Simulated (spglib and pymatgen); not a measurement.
Space group P2/c (No. 13); a = 5.494 Å, b = 5.524 Å, c = 19.890 Å, α = 90.00°, β = 103.64°, γ = 90.00°

| atom | site | symmetry | x | y | z |
|---|---|---|---|---|---|
| Ba | 4g | 1 | 0.3173 | 0.2433 | 0.5685 |
| Ca | 2f | 2 | 0.5000 | 0.3246 | 0.2500 |
| Ca | 2e | 2 | 0.0000 | 0.2089 | 0.7500 |
| Ga | 4g | 1 | 0.1781 | 0.2252 | 0.3807 |
| F | 4g | 1 | 0.1559 | 0.0551 | 0.9364 |
| F | 4g | 1 | 0.3471 | 0.0239 | 0.3232 |
| F | 4g | 1 | 0.4995 | 0.2840 | 0.0575 |
| F | 4g | 1 | 0.0282 | 0.4089 | 0.4386 |
| F | 4g | 1 | 0.1248 | 0.1297 | 0.1841 |
| F | 4g | 1 | 0.2463 | 0.4906 | 0.3247 |
| F | 4g | 1 | 0.2674 | 0.6292 | 0.1917 |

Question: Decompose the zone-centre vibrations into irreducible representations and say which are IR or Raman active.

Answer: Point group 2/m, 40 atoms in the primitive cell, 120 modes. Γ = 29Ag + 31Bg + 29Au + 31Bu. Acoustic: Au + 2Bu. IR active: 28Au + 29Bu. Raman active: 29Ag + 31Bg. Silent: none. (Labels as in phonopy's character tables, standard setting.)

Question: Can this crystal be polar, piezoelectric or chiral, and how many independent tensor components has it?

Answer: 
- Point group: 2/m
- Centre of inversion: yes
- Chiral (Sohncke) group: no
- Spontaneous polarisation: forbidden
- Dielectric tensor: 4 independent; non-zero ε11, ε22, ε33, ε13
- Piezoelectric tensor: all zero
- Elastic tensor: 13 independent; non-zero C11, C12, C13, C15, C22, C23, C25, C33, C35, C44, C46, C55, C66

(Cartesian frame: b along y, a along x; Voigt indices.)

The structure is the DFT-relaxed one (GGA, GGA+U or r2SCAN) of Materials Project entry mp-8416. Analysis: spglib and pymatgen, 0.01 Å.
